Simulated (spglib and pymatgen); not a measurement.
**CaBiClO2 structure problem**

The cell below is in an arbitrary setting: basis, origin, orientation and order of atoms are not standard.

```yaml
crystal:
  lattice:
    - [1.68450, -0.13181, -6.29043]
    - [-5.90100, 6.67528, 7.09192]
    - [3.47506, 2.13076, 0.88593]
  atoms:
    - { symbol: Bi, position: [0.43187, 0.96844, 0.83670] }
    - { symbol: Bi, position: [0.26609, 0.15414, 0.33670] }
    - { symbol: Ca, position: [0.94087, 0.48253, 0.83670] }
    - { symbol: Ca, position: [0.75709, 0.64005, 0.33670] }
    - { symbol: Cl, position: [0.47840, 0.74626, 0.33670] }
    - { symbol: Cl, position: [0.21956, 0.37632, 0.83670] }
    - { symbol: O, position: [0.98042, 0.70409, 0.83670] }
    - { symbol: O, position: [0.41794, 0.15935, 0.83670] }
    - { symbol: O, position: [0.28002, 0.96323, 0.33670] }
    - { symbol: O, position: [0.71754, 0.41849, 0.33670] }
```

Problem. Find the space group, the conventional cell and the occupied Wyckoff positions.

Solution. Monoclinic, point group 2/m, Pearson symbol mP10; the primitive cell holds 10 atoms. Sites, in one of the equivalent choices of origin:

Space group P2₁/m (No. 11); a = 6.5134 Å, b = 4.1715 Å, c = 7.8255 Å, α = γ = 90.00°, β = 104.78°

```json
[
 {"atom": "Ca", "site": "2e", "symmetry": "m", "x": "0.3294", "y": "0.7500", "z": "0.0788"},
 {"atom": "Bi", "site": "2e", "symmetry": "m", "x": "0.6757", "y": "0.2500", "z": "0.4072"},
 {"atom": "Cl", "site": "2e", "symmetry": "m", "x": "0.0555", "y": "0.2500", "z": "0.8150"},
 {"atom": "O", "site": "2e", "symmetry": "m", "x": "0.4709", "y": "0.2500", "z": "0.5981"},
 {"atom": "O", "site": "2e", "symmetry": "m", "x": "0.4886", "y": "0.2500", "z": "0.1428"}
]
```

Structure: Materials Project mp-553025, relaxed with DFT. By spglib and pymatgen, symprec 0.01 Å.
